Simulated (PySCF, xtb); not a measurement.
Al(AsH2)(F)(Me) (CH5AlAsF), SMILES [CH3][Al]([F])[AsH2].

GFN2-xTB (xtb) at its own geometry gives an orbital gap of 3.64 eV and a dipole moment of 2.07 D.

Geometry optimised at B3LYP-D3(BJ)/def2-SVP. The structure was generated by enumeration; whether it is a known compound was not checked.

Problem. What does PySCF with ωB97X/def2-TZVP give? (The exact figures need the calculation; the answer reports its results.)

Solution. gap 10.45 eV (levels -9.41 and 1.04 eV), dipole 1.81 D.
